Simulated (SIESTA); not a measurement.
## Converging the k-point mesh: CdS (R3m, 2 atoms in the cell)

```yaml
crystal:
  lattice:
    - [0.00000, 2.89545, 2.89545]
    - [2.89545, 0.00000, 2.89545]
    - [2.89545, 2.89545, 0.00000]
  atoms:
    - { symbol: Cd, position: [0.00498, 0.00498, 0.00498] }
    - { symbol: S, position: [0.25000, 0.25000, 0.25000] }
```

Computed with GGA PBE, numerical atomic orbitals TZP, PseudoDojo PBE standard norm-conserving potentials (rewritten from UPF to PSML) run with SIESTA 5.4.2.

Base settings: XC.functional = GGA; XC.authors = PBE; potentials = PseudoDojo PBE standard; PAO.BasisSize = TZP; PAO.EnergyShift = 0.01 Ry; MeshCutoff = 300 Ry; kgrid.MonkhorstPack = 7 7 7; OccupationFunction = FD; ElectronicTemperature = 20 meV; MaxSCFIterations = 150.

The second cell is the first with its lattice scaled by 0.98.

Only quantities that move along the ladder and can be compared are tabulated.

The starting cell has typed, rounded lattice constants, without a prior relaxation at this level. Its lattice was rescaled by up to half a per cent. One atom was moved a little off its site on purpose. Values carry the incompleteness of an atom-centred basis.

| kgrid.MonkhorstPack | free energy less the last step's (meV/atom) | energy of the compressed cell less the first (meV/atom) | pressure (GPa) | largest difference of a force vector from the last step's (eV/Å) | gap on the mesh (eV) |
|---|---|---|---|---|---|
| 2 2 2 | 475.86 | 65.82 | 4.52 | 0.024 | 1.143 |
| 3 3 3 | 76.99 | 40.63 | 1.91 | 0.003 | 1.278 |
| 4 4 4 | 16.07 | 35.46 | 1.37 | 0.001 | 1.307 |
| 5 5 5 | 3.94 | 34.15 | 1.24 | 0.000 | 1.315 |
| 6 6 6 | 1.13 | 33.87 | 1.21 | 0.000 | 1.318 |
| 7 7 7 | 0.37 | 33.81 | 1.20 | 0.000 | 1.319 |
| 8 8 8 | 0.13 | 33.79 | 1.20 | 0.000 | 1.319 |
| 9 9 9 | 0.05 | 33.79 | 1.20 | 0.000 | 1.319 |
| 10 10 10 | 0.02 | 33.79 | 1.20 | 0.000 | 1.319 |
| 12 12 12 | 0.00 | 33.79 | 1.20 | 0.000 | 1.319 |
| 13 13 13 | 0.00 | 33.79 | 1.20 | 0.000 | 1.319 |
| 14 14 14 | 0.00 | 33.79 | 1.20 | 0.000 | 1.319 |
| 16 16 16 | 0.00 | 33.79 | 1.20 | 0.000 | 1.319 |
| 17 17 17 | 0.00 | 33.79 | 1.20 | 0.000 | 1.319 |
| 19 19 19 | 0.00 | 33.79 | 1.20 | 0.000 | 1.319 |
| 21 21 21 | 0.00 | 33.79 | 1.20 | 0.000 | 1.319 |

Coarsest kgrid.MonkhorstPack that holds the energy of the compressed cell less the first within 2 meV/atom of the last step, with all finer ones: 4 4 4; the step before is off by 6.8 meV/atom.

Coarsest kgrid.MonkhorstPack that holds the forces within 0.01 eV/Å of the last step, with all finer ones: 3 3 3; the step before is off by 0.024 eV/Å.

The energy difference between the two cells stays within 1 meV/atom of the last step's from 5 5 5 on, the total only from 7 7 7 on: much of the error is common to both cells and cancels.
